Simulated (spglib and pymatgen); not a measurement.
**NdGa₂Pt₃ in P6/mmm**

Space group P6/mmm (No. 191); a = b = 5.584 Å, c = 3.994 Å, α = β = 90.00°, γ = 120.00°

```json
[
 {"atom": "Nd", "site": "1a", "symmetry": "6/mmm", "x": "0.0000", "y": "0.0000", "z": "0.0000"},
 {"atom": "Ga", "site": "2c", "symmetry": "-6m2", "x": "0.3333", "y": "0.6667", "z": "0.0000"},
 {"atom": "Pt", "site": "3g", "symmetry": "mmm", "x": "0.5000", "y": "0.5000", "z": "0.5000"}
]
```

Question: Describe the stacking of atomic layers parallel to (110) and the surface mesh of an ideal cut.

Answer: Surface mesh 3.994 Å × 9.673 Å, angle 90.0°, area 38.63 Å². The stacking repeats (up to a lateral shift) every 2.792 Å. Layers (atoms within 0.1 Å grouped), per mesh:

```
layer  height (Å)      atoms  gap to next (Å)
-----  ----------  ---------  ---------------
1            0.00  Ga2 Nd Pt             1.40
2            1.40        Pt2             1.40
```

Structure: Materials Project mp-1220219, relaxed with DFT. By spglib and pymatgen, symprec 0.01 Å.
